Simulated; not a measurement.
**Y2NO2 MXene monolayer in a perpendicular field**

Wanted: the out-of-plane response of the Y2NO2 MXene monolayer. A positive field points along +c.

Method: plane-wave DFT, PBE-D3(BJ), built-in PAW (set soft_1); PAW set soft_1, in the first sound run; inputs show where later runs differ.

## (1) Starting point

The cell holds 5 atoms: 2 O, 2 Y and 1 N. Cell: a = 3.406 Å, b = 3.406 Å, c = 41.633 Å, α = 90.0°, β = 90.0°, γ = 120.0°. Vacuum lies along c.

## (2) Relaxation

The starting cell is a guess, so the in-plane lattice and the atoms are relaxed first, with the slab cut off from its images along the normal.

File input.yaml:

```yaml
crystal:
  lattice:
    - [3.40626, 0.0, 0.0]
    - [-1.70313, 2.9499076919, 0.0]
    - [0.0, 0.0, 41.633309591]
  atoms:
    - { symbol: O, position: [0.3333333333, 0.6666666667, 0.4359490076] }
    - { symbol: "Y", position: [0.6666666667, 0.3333333333, 0.4677176891] }
    - { symbol: "N", position: [0.0, 0.0, 0.5] }
    - { symbol: "Y", position: [0.3333333333, 0.6666666667, 0.5322823109] }
    - { symbol: O, position: [0.6666666667, 0.3333333333, 0.5640509924] }
  periodic: [true, true, false]
kpoints:
  mp_grid: { grid: [12, 12, 1] }
hamiltonian:
  xc: pbe
  dispersion: d3bj
  pseudopotentials: { kind: paw, paw: { folder: soft_1 } }
scf:
  occupations: { method: fermi_dirac, width: 0.05 }
  convergence: { dr2_threshold: 1.0e-09 }
relax:
  f_tol: 0.004
  max_steps: 90
  cell: {}
output:
  write_potential: true
  write_density: true
  volumetric_format: npy
```

Command:

```
dft run input.yaml --threads 4 --pin off --max-ram 6144MiB --backend cpu --events-out ev --progress --plain --runs-dir out
```

Numbers of over 12 decimals in the logs are rounded to 6 here.

What it wrote:

```text
Warning: relax.cell: scf.convergence.dr2_threshold = 1e-9 eV is looser than the 2.12666064978e-10 eV advised for a relaxation that steers and ends on the stress (1e-10 eV for each atom of the cell: 5, times the square of relax.cell.stress_2d_tol = 0.05 N/m over 15.3 Å (the atoms' height at the walk's start and 5 Å past either face), 3.261e-2 GPa, over a crystal's default 0.05). What an SCF threshold leaves in a stress goes as its square root, and in the free energy as the threshold itself, and one threshold admits the most on a small cell: [figures from the program's tests cut] Set scf.convergence.dr2_threshold to 2.12666064978e-10 eV or tighter. [rest of the remark cut]
Engine: dft, aarch64-unknown-linux-gnu
Pseudopotentials: kind: paw
Pseudopotential: O, paw, valence charge 6, recommended cutoff 420 eV (normal), soft_1/O.paw
Pseudopotential: Y, paw, valence charge 11, recommended cutoff 420 eV (normal), soft_1/Y.paw
Pseudopotential: N, paw, valence charge 5, recommended cutoff 420 eV (normal), soft_1/N.paw
Functional definition: PBE
  parameter kappa = 0.804
  parameter beta = 0.066725
  exchange = pbe_x(kappa = kappa, mu = beta*pi^2/3)
  correlation = pbe_c(beta = beta)
Crystal: 5 atoms, lattice volume = 418.338 Å³
Basis set: ecut = 420 eV, 8191 PW (Γ), exchange–correlation on 48×48×576 points (8 copies of the dense FFT grid, shifted against one another)
Bands: 25, of which v1, the nominal top of the filled ones, is band 20 counted from 1 (19 counted from 0)
Symmetry: 12 space group operations
Space group: P-3m1 (ITA 164), of the structure as read, at distance tolerance 7.5e-5 Å
k-points: 19 of 144
Non-local potential: O, projectors of the file, l = 0: 2, l = 1: 2, l = 2: 1
Non-local potential: Y, projectors of the file, l = 0: 3, l = 1: 2, l = 2: 2, l = 3: 1
Non-local potential: N, projectors of the file, l = 0: 2, l = 1: 2, l = 2: 1
PAW form: soft (Blöchl's): semilocal exchange-correlation on the pseudo side does not see the compensation charge
PAW one-centre angular grid: O, 110 points (default); XC on 64 Gauss nodes
PAW one-centre angular grid: Y, 590 points (default); XC on 64 Gauss nodes
PAW one-centre angular grid: N, 110 points (default); XC on 64 Gauss nodes
Initial density: superposition of atomic densities (neutral atoms: chi_scale 0, normalization atom)
Initial wavefunctions: pseudopotential atomic-orbital guess
Functional: x = pbe(κ = 0.804, μ = 0.219515), c = pbe(β = 0.066725)
SCF iter   1: F=—  HF=-9225.848522 eV  |F-HF|=—  |Δ(HF+E_count)|=         —  Δρ=5.67e-2  dr2=1.74e1  ethr=3.10e-3  ⟨swp⟩=11.2  Hψ=3526  notcnv=0
preconditioner: auto → LDOS  [metal: Δε(μ)=0.039 eV  Ē_g=15.810 eV  σ=0.050 eV  W_gap=0.19  n_scr=24 (ndim 8)  ℏωp=10.7 eV  f_vac=0.786  D(μ)=11.59/eV (n_scr^D=82)  β→1.0]
SCF iter   2: F=—  HF=-9221.640415 eV  |F-HF|=—  |Δ(HF+E_count)|=    4.21e0  Δρ=2.16e-2  dr2=2.17e0  ethr=3.10e-3  ⟨swp⟩=5.5  Hψ=1587  notcnv=0  defer=19
SCF iter   3: F=—  HF=-9221.709739 eV  |F-HF|=—  |Δ(HF+E_count)|=   6.93e-2  Δρ=1.58e-2  dr2=9.31e-1  ethr=3.10e-3  ⟨swp⟩=4.2  Hψ=1147  notcnv=0  defer=19
SCF iter   4: F=—  HF=-9221.553505 eV  |F-HF|=—  |Δ(HF+E_count)|=   1.56e-1  Δρ=3.67e-3  dr2=1.42e-1  ethr=2.39e-3  ⟨swp⟩=3.8  Hψ=1182  notcnv=0  defer=19
SCF iter   5: F=—  HF=-9221.555394 eV  |F-HF|=—  |Δ(HF+E_count)|=   1.89e-3  Δρ=1.78e-3  dr2=3.89e-2  ethr=3.63e-4  ⟨swp⟩=3.7  Hψ=1052  notcnv=0  defer=20
SCF iter   6: F=—  HF=-9221.553399 eV  |F-HF|=—  |Δ(HF+E_count)|=   1.99e-3  Δρ=1.13e-3  dr2=1.44e-2  ethr=9.99e-5  ⟨swp⟩=2.1  Hψ=671  notcnv=0  defer=19
SCF iter   7: F=—  HF=-9221.552252 eV  |F-HF|=—  |Δ(HF+E_count)|=   1.15e-3  Δρ=4.37e-4  dr2=6.79e-4  ethr=3.69e-5  ⟨swp⟩=2.7  Hψ=809  notcnv=0  defer=19
SCF iter   8: F=—  HF=-9221.552297 eV  |F-HF|=—  |Δ(HF+E_count)|=   4.43e-5  Δρ=1.01e-4  dr2=2.87e-5  ethr=1.74e-6  ⟨swp⟩=3.4  Hψ=1114  notcnv=0  defer=19
SCF iter   9: F=—  HF=-9221.552365 eV  |F-HF|=—  |Δ(HF+E_count)|=   6.80e-5  Δρ=2.17e-5  dr2=1.51e-6  ethr=7.36e-8  ⟨swp⟩=3.5  Hψ=1128  notcnv=0  defer=19
SCF iter  10: F=—  HF=-9221.552356 eV  |F-HF|=—  |Δ(HF+E_count)|=   8.89e-6  Δρ=3.04e-6  dr2=3.47e-8  ethr=3.88e-9  ⟨swp⟩=3.6  Hψ=1034  notcnv=0  defer=19
SCF iter  11: F=—  HF=-9221.552356 eV  |F-HF|=—  |Δ(HF+E_count)|=   1.34e-7  Δρ=6.66e-7  dr2=1.11e-9  ethr=8.90e-11  ⟨swp⟩=3.3  Hψ=1081  notcnv=0  defer=19
SCF iter  12: F=-9221.552356 eV  HF=-9221.552356 eV  |F-HF|=5.97e-10  |Δ(HF+E_count)|=   3.90e-8  Δρ=1.78e-7  dr2=1.02e-10  ethr=2.56e-12  ⟨swp⟩=12.7  Hψ=4103  notcnv=0
SCF 1 converged in 12 iterations: F = -9221.552356 eV  dr2 = 1.02e-10
  greatest PAW one-centre occupation: 0.993 electrons in one spin orbital (limit 2), on the Y atom at site 3 (counted from 0), in its partial waves of l = 0
relax step   1: F+E_penalty+E_count = -9221.55235608 eV  Δ(F+E_penalty+E_count) = +0.000e0 eV  max|allowed force component| = 4.836e0 eV/Å  Δτ_max = 0.0000 Å  P = +2.363 N/m  Ω = 418.338 Å³  fix = [c, alpha, beta]  reactions: c +0.000 N/m  (12 SCF iters, accepted)
Crystal: 5 atoms, lattice volume = 421.218 Å³
Basis set: ecut = 420 eV, 8215 PW (Γ), exchange–correlation on 48×48×576 points (8 copies of the dense FFT grid, shifted against one another)
Initial density: handed on by an earlier stage of this run
Initial wavefunctions: those handed on with the density
SCF iter   1: F=—  HF=-9223.912335 eV  |F-HF|=—  |Δ(HF+E_count)|=         —  Δρ=2.64e-2  dr2=4.17e0  ethr=3.10e-3  ⟨swp⟩=19.9  Hψ=3620  notcnv=0
preconditioner: auto → LDOS  [metal: Δε(μ)=0.103 eV  Ē_g=15.627 eV  σ=0.050 eV  W_gap=0.42  n_scr=24 (ndim 8)  ℏωp=10.7 eV  f_vac=0.797  D(μ)=3.83/eV (n_scr^D=16)  β→1.0]
SCF iter   2: F=—  HF=-9223.466597 eV  |F-HF|=—  |Δ(HF+E_count)|=   4.46e-1  Δρ=1.16e-2  dr2=9.28e-1  ethr=3.10e-3  ⟨swp⟩=3.4  Hψ=1158  notcnv=0  defer=19
SCF iter   3: F=—  HF=-9223.334333 eV  |F-HF|=—  |Δ(HF+E_count)|=   1.32e-1  Δρ=8.09e-3  dr2=5.57e-1  ethr=2.38e-3  ⟨swp⟩=2.3  Hψ=744  notcnv=0  defer=19
SCF iter   4: F=—  HF=-9223.292697 eV  |F-HF|=—  |Δ(HF+E_count)|=   4.16e-2  Δρ=1.78e-3  dr2=2.57e-2  ethr=1.43e-3  ⟨swp⟩=2.7  Hψ=698  notcnv=0  defer=19
SCF iter   5: F=—  HF=-9223.296715 eV  |F-HF|=—  |Δ(HF+E_count)|=   4.02e-3  Δρ=7.04e-4  dr2=1.93e-3  ethr=6.58e-5  ⟨swp⟩=3.5  Hψ=1102  notcnv=0  defer=19
SCF iter   6: F=—  HF=-9223.296807 eV  |F-HF|=—  |Δ(HF+E_count)|=   9.21e-5  Δρ=1.49e-4  dr2=4.89e-5  ethr=4.95e-6  ⟨swp⟩=3.1  Hψ=997  notcnv=0  defer=19
SCF iter   7: F=—  HF=-9223.296898 eV  |F-HF|=—  |Δ(HF+E_count)|=   9.09e-5  Δρ=3.49e-5  dr2=5.24e-6  ethr=1.25e-7  ⟨swp⟩=3.1  Hψ=1018  notcnv=0  defer=19
[...]
SCF iter   7: F=—  HF=-9223.612127 eV  |F-HF|=—  |Δ(HF+E_count)|=   1.98e-5  Δρ=5.12e-5  dr2=8.25e-6  ethr=3.65e-7  ⟨swp⟩=3.4  Hψ=940  notcnv=0  defer=9
SCF iter   8: F=—  HF=-9223.612122 eV  |F-HF|=—  |Δ(HF+E_count)|=   5.14e-6  Δρ=1.32e-5  dr2=4.88e-7  ethr=2.12e-8  ⟨swp⟩=3.0  Hψ=899  notcnv=0  defer=9
SCF iter   9: F=—  HF=-9223.612114 eV  |F-HF|=—  |Δ(HF+E_count)|=   7.36e-6  Δρ=2.88e-6  dr2=2.74e-8  ethr=1.25e-9  ⟨swp⟩=3.2  Hψ=978  notcnv=0  defer=9
SCF iter  10: F=—  HF=-9223.612115 eV  |F-HF|=—  |Δ(HF+E_count)|=   3.73e-7  Δρ=1.00e-6  dr2=4.11e-9  ethr=7.03e-11  ⟨swp⟩=3.3  Hψ=1041  notcnv=0  defer=9
SCF iter  11: F=-9223.612115 eV  HF=-9223.612115 eV  |F-HF|=1.66e-8  |Δ(HF+E_count)|=   5.05e-8  Δρ=1.65e-7  dr2=3.80e-11  ethr=2.56e-12  ⟨swp⟩=11.9  Hψ=3789  notcnv=0
SCF 3 converged in 11 iterations: F = -9223.612115 eV  dr2 = 3.80e-11
relax step   3: F+E_penalty+E_count = -9223.61211493 eV  Δ(F+E_penalty+E_count) = -3.152e-1 eV  max|allowed force component| = 6.745e-2 eV/Å  Δτ_max = 0.1946 Å  P = +3.931 N/m  Ω = 433.789 Å³  energy of the carried Pulay correction = -4.199e-3 eV  fix = [c, alpha, beta]  reactions: c +0.000 N/m  (11 SCF iters, accepted)
[...]
relax step   4: F+E_penalty+E_count = -9223.64542917 eV  Δ(F+E_penalty+E_count) = -3.331e-2 eV  max|allowed force component| = 4.411e-2 eV/Å  Δτ_max = 0.0390 Å  P = -0.047 N/m  Ω = 447.568 Å³  energy of the carried Pulay correction = -7.818e-3 eV  fix = [c, alpha, beta]  reactions: c -0.000 N/m  (10 SCF iters, accepted)
[...]
relax step   5: F+E_penalty+E_count = -9223.64562385 eV  Δ(F+E_penalty+E_count) = -1.947e-4 eV  max|allowed force component| = 6.025e-4 eV/Å  Δτ_max = 0.0042 Å  P = +0.001 N/m  Ω = 447.453 Å³  energy of the carried Pulay correction = -7.788e-3 eV  fix = [c, alpha, beta]  reactions: c +0.000 N/m  (8 SCF iters, accepted)
[...]
relax step   6: F+E_penalty+E_count = -9223.65839934 eV  Δ(F+E_penalty+E_count) = -1.278e-2 eV  max|allowed force component| = 1.204e-3 eV/Å  Δτ_max = 0.0000 Å  P = +0.255 N/m  Ω = 447.453 Å³  fix = [c, alpha, beta]  reactions: c +0.000 N/m  stress off target by 2.55e-1 N/m on what of the cell is left free  SCF on the basis re-selected at this cell (its energy is not comparable with the rows above)  (8 SCF iters)
[...]
relax step   7: F+E_penalty+E_count = -9223.65833622 eV  Δ(F+E_penalty+E_count) = +6.312e-5 eV  max|allowed force component| = 4.163e-4 eV/Å  Δτ_max = 0.0035 Å  P = +0.015 N/m  Ω = 448.431 Å³  energy of the carried Pulay correction = -2.560e-4 eV  fix = [c, alpha, beta]  reactions: c +0.000 N/m  (8 SCF iters, accepted)
iter 1 solved again at ethr=2.60e-7 eV; its pass at ethr=3.10e-3 eV (dr2=1.01e-4 eV) is discarded
SCF iter   1: F=—  HF=-9223.658235 eV  |F-HF|=—  |Δ(HF+E_count)|=         —  Δρ=1.23e-5  dr2=5.11e-8  ethr=2.60e-7  ⟨swp⟩=5.5  Hψ=5396  notcnv=0
eigensolver tolerance schedule: the retry pair's looser diagonalisation over-reported the residual by 1983.55 of it (diagonalisation noise at 0.20 of the residual, at the tolerance the schedule requests for it); recorded, not acted on — ethr = c·dr2/N_el stays at c = 1.0e-1
preconditioner: auto → LDOS  [metal: Δε(μ)=0.028 eV  Ē_g=15.364 eV  σ=0.050 eV  W_gap=0.14  n_scr=24 (ndim 8)  ℏωp=10.4 eV  f_vac=0.810  D(μ)=4.22/eV (n_scr^D=16)  β→1.0]
SCF iter   2: F=—  HF=-9223.658591 eV  |F-HF|=—  |Δ(HF+E_count)|=   3.56e-4  Δρ=4.23e-6  dr2=4.92e-8  ethr=1.31e-10  ⟨swp⟩=5.3  Hψ=1721  notcnv=0
SCF iter   3: F=—  HF=-9223.658585 eV  |F-HF|=—  |Δ(HF+E_count)|=   5.55e-6  Δρ=1.23e-6  dr2=3.23e-9  ethr=1.26e-10  ⟨swp⟩=2.0  Hψ=636  notcnv=0
SCF iter   4: F=-9223.658591 eV  HF=-9223.658591 eV  |F-HF|=3.98e-8  |Δ(HF+E_count)|=   5.62e-6  Δρ=2.37e-7  dr2=1.36e-10  ethr=2.56e-12  ⟨swp⟩=19.1  Hψ=4596  notcnv=0
SCF 8 converged in 4 iterations: F = -9223.658591 eV  dr2 = 1.36e-10
relax step   8: F+E_penalty+E_count = -9223.65859115 eV  Δ(F+E_penalty+E_count) = -2.549e-4 eV  max|allowed force component| = 4.201e-4 eV/Å  Δτ_max = 0.0000 Å  P = +0.017 N/m  Ω = 448.431 Å³  fix = [c, alpha, beta]  reactions: c +0.000 N/m  stress off target by 1.72e-2 N/m on what of the cell is left free  SCF on the basis re-selected at this cell (its energy is not comparable with the rows above)  (4 SCF iters)
basis re-selected at this cell: Δ(F+E_penalty+E_count) = -2.549e-4 eV, ΔP = +0.002 N/m vs the last step (what re-selecting the basis moved, of the pressure what is left beyond the Pulay correction that the steps carried, after the strain that the cell walked since its last selection, with what the two solves' SCF thresholds leave and, on support functions, any second-order correction that the steps lacked; it is no m [...]
WARN: The output density's exchange-correlation potential varies sharply where the density is thin. Do not read a vacuum level from v_tot or v_xc, or from such a field of the output density. On a cell that repeats whose density bears no net charge and no dipole along the vacuum's axis use v_es (v_loc + v_h of the components); under efield.dipole_correction with no amplitude use v_es + v_field, which holds any externa [...]
SCF converged after 4 iterations
Free energy (F): -9223.658591 eV
Harris-Foulkes:  -9223.658591 eV  (|F-HF|=3.98e-8)
Internal energy: -9223.623520 eV  (E = F + TS)
E sigma→0 (E₀):  -9223.641056 eV
Entropy (-TS):   -0.035071 eV (-7.014 meV/atom)
Fermi energy:    -6.524610 eV
--- Per-component energies (eV) ---
  E_band       = -761.928087
  E_kinetic    = 1098.914093
  E_local      = -108723.360786  (includes V_loc(G=0)·N_el)
  E_nonlocal   = 191.561287
  E_hartree    = 53762.233195
  E_xc         = -563.286914
  E_vxc        = -673.242518  (∫ρ·V_xc dr)
  E_paw        = -6082.709324  (= ΣΔE_a)
  E_vpaw       = -180.268616  (= ΣTr[D̂ρ^β])
  E_aug_tail   = 0.002354  (compensation charges beyond the density's cutoff)
  E_ewald      = 51093.839578
  E_disp       = -0.817003  (pairwise vdW)
  E_smearing   = -0.035071  (= −TS)
  E_closure    = 0.000000  (closes the sum)
  Σ components = -9223.658591   (vs F -9223.658591, Δ=0.00e0)
--- Forces (eV/Å), atoms counted from 1 ---
  atom   1  O     -0.00000000    -0.00000000    -0.00042006
  atom   2  Y     -0.00000000     0.00000000     0.00001514
  atom   3  N     -0.00000000     0.00000000     0.00000000
  atom   4  Y      0.00000000    -0.00000000    -0.00001514
  atom   5  O      0.00000000     0.00000000     0.00042006
  max |Σ_I F_I| component: 1.06e-30 eV/Å
--- 2D stress c σ (N/m, compression-positive) ---
        0.017179       0.000000      -0.000000
        0.000000       0.017179       0.000000
       -0.000000       0.000000       0.000000
  P = ½ c Tr σ = 0.0172 N/m
--- Band table (eV; the first three rows and the last of 19) ---
  k-point 0: bands = [... 16 lower, -8.1900, -6.6984, -6.0806, -6.0806, -1.8535, -1.0805, -1.0184, -1.0184, ... 1 higher]
  k-point 1: bands = [... 16 lower, -8.1614, -6.6038, -6.3185, -6.1592, -1.7868, -1.0512, -0.9908, -0.8747, ... 1 higher]
  k-point 2: bands = [... 16 lower, -8.1022, -6.8381, -6.4236, -6.3480, -1.8349, -0.8888, -0.8198, -0.6260, ... 1 higher]
  k-point 18: bands = [... 16 lower, -7.8972, -7.4454, -6.9175, -6.9175, -1.5261, -0.6379, -0.6379, -0.5369, ... 1 higher]
  the weakly bound empty levels are not read free of the cell's end (no_gap_told)
--- Relaxed structure (6 steps of the walk, 6 accepted, 2 SCFs on fresh bases) ---
  F+E_penalty+E_count = -9223.65859115 eV   max|allowed force component| = 4.201e-4 eV/Å   (the final SCF, on the basis selected at the relaxed cell)
  cell:  # Å, volume = 448.4305 Å³
    - [3.526645, 0.0, 0]
    - [-1.763323, 3.054165, 0]
    - [0, 0, 41.633309591]
  atoms:
    - { symbol: O, position: [0.333333, 0.666667, 0.444780] }
    - { symbol: Y, position: [0.666667, 0.333333, 0.463296] }
    - { symbol: N, position: [0, 0, 0.5] }
    - { symbol: Y, position: [0.333333, 0.666667, 0.536704] }
    - { symbol: O, position: [0.666667, 0.333333, 0.555220] }
```

Elapsed: 24 s, on 4 threads of Arm Neoverse V2, shared host; peak memory 0.83 GiB.

The steps of the relaxation:

| step | energy less that of the first step (eV) | largest force component (eV/Å) | volume (Å³) |
| --- | --- | --- | --- |
| 1 | 0.0000 | 4.8359 | 418.34 |
| 2 | -1.7445 | 1.3467 | 421.22 |
| 3 | -2.0598 | 0.0675 | 433.79 |
| 4 | -2.0931 | 0.0441 | 447.57 |
| 5 | -2.0933 | 0.0006 | 447.45 |
| 6* | -2.1060 | 0.0012 | 447.45 |
| 7 | -2.1060 | 0.0004 | 448.43 |
| 8* | -2.1062 | 0.0004 | 448.43 |

Relaxation steps marked * repeat the geometry before them on a plane-wave basis chosen anew for their cell, so energy and pressure can jump there.

The run keeps the 12 symmetry operations that it works with, so distortions that break them were not tested.

| cell as run | before | after | change |
| --- | --- | --- | --- |
| a (Å) | 3.406 | 3.527 | +3.5 % |
| b (Å) | 3.406 | 3.527 | +3.5 % |

The atoms that moved most (Å, along periodic axes as changes of fractional coordinates times the final cell, across vacuum about the mean position):

| atom | dx | dy | dz | length |
| --- | --- | --- | --- | --- |
| O5 | 0.000 | 0.000 | -0.368 | 0.368 |
| O1 | 0.000 | 0.000 | 0.368 | 0.368 |
| Y4 | 0.000 | 0.000 | 0.184 | 0.184 |
| Y2 | 0.000 | 0.000 | -0.184 | 0.184 |

Final coordinates:

```cif
data_structure
_symmetry_space_group_name_H-M 'P 1'
_symmetry_Int_Tables_number 1
_cell_length_a 3.5266
_cell_length_b 3.5266
_cell_length_c 41.6333
_cell_angle_alpha 90.000
_cell_angle_beta 90.000
_cell_angle_gamma 120.000
_cell_volume 448.43
loop_
_atom_site_label
_atom_site_type_symbol
_atom_site_fract_x
_atom_site_fract_y
_atom_site_fract_z
_atom_site_occupancy
O1 O 0.33333 0.66667 0.44478 1
Y2 Y 0.66667 0.33333 0.46330 1
N3 N 0.00000 0.00000 0.50000 1
Y4 Y 0.33333 0.66667 0.53670 1
O5 O 0.66667 0.33333 0.55522 1
```

Numbers from this step:

* energy at zero smearing: -9223.6411 eV

The lattice constant a goes from 3.406 to 3.527 Å.

[end of part 1 of 4]

[Logs are printed without paths, hosts, clocks, repeated set-up lines and the standing remarks that a program may print on its own settings, such as how far it seeks lower states.]

[Hosts, paths, dates, database ids (printed as entryN), source tags and the programs' standing remarks are cut or masked in the printed files.]

[Maps of the electrostatic potential energy from the program leave out the sawtooth potential of an applied field or a dipole correction, so their vacuum need not be flat; planar profiles and work functions include it.]
